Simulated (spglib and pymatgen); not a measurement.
```cif
data_H24Al4K8Na4
_chemical_formula_sum 'K8 Na4 Al4 H24'
_space_group_name_H-M_alt 'Fm-3m'
_space_group_IT_number 225
_space_group_name_Hall '-F 4 2 3'
_cell_length_a 8.02807
_cell_length_b 8.02807
_cell_length_c 8.02807
_cell_angle_alpha 90.000
_cell_angle_beta 90.000
_cell_angle_gamma 90.000
loop_
_atom_site_label
_atom_site_type_symbol
_atom_site_symmetry_multiplicity
_atom_site_Wyckoff_symbol
_atom_site_fract_x
_atom_site_fract_y
_atom_site_fract_z
_atom_site_occupancy
K1 K 8 c 0.25000 0.25000 0.25000 1
Na1 Na 4 b 0.50000 0.50000 0.50000 1
Al1 Al 4 a 0.00000 0.00000 0.00000 1
H1 H 24 e 0.00000 0.00000 0.21953 1
```

Task: Decompose the zone-centre vibrations into irreducible representations and say which are IR or Raman active.

Result: Point group m-3m, 10 atoms in the primitive cell, 30 modes. Γ = A1g + Eg + T1g + 2T2g + 5T1u + T2u. Acoustic: T1u. IR active: 4T1u. Raman active: A1g + Eg + 2T2g. Silent: T1g + T2u. (Labels as in phonopy's character tables, standard setting.)

The structure is the DFT-relaxed one (GGA, GGA+U or r2SCAN) of Materials Project entry mp-24412. (spglib and pymatgen; tolerance 0.01 Å.)
